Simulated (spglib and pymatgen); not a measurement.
## Ce(AlZn)$_{2}$ structure problem

This cell was written in a non-standard basis with a shifted origin.

```yaml
crystal:
  lattice:
    - [2.07856, 4.68999, -3.49551]
    - [1.19742, 4.95787, -9.63447]
    - [-1.95653, 3.93200, -4.38707]
  atoms:
    - { symbol: Al, position: [0.68156, 0.38058, 0.92608] }
    - { symbol: Al, position: [0.68156, 0.88058, 0.92608] }
    - { symbol: Ce, position: [0.18156, 0.63058, 0.42608] }
    - { symbol: Zn, position: [0.18156, 0.24285, 0.42608] }
    - { symbol: Zn, position: [0.18156, 0.01831, 0.42608] }
```

Task: Find the space group, the conventional cell and the occupied Wyckoff positions.

Result: Tetragonal, point group 4/mmm, Pearson symbol tI10; the primitive cell holds 5 atoms. Sites, in one of the equivalent choices of origin:

Space group I4/mmm (No. 139); a = b = 4.2013 Å, c = 10.9012 Å, α = β = γ = 90.00°

```
atom  site  symmetry       x       y       z
----  ----  --------  ------  ------  ------
Ce      2a     4/mmm  0.0000  0.0000  0.0000
Al      4d      -4m2  0.0000  0.5000  0.2500
Zn      4e       4mm  0.0000  0.0000  0.3877
```

The structure is the DFT-relaxed one (GGA, GGA+U or r2SCAN) of Materials Project entry mp-3286. By spglib and pymatgen, symprec 0.01 Å.
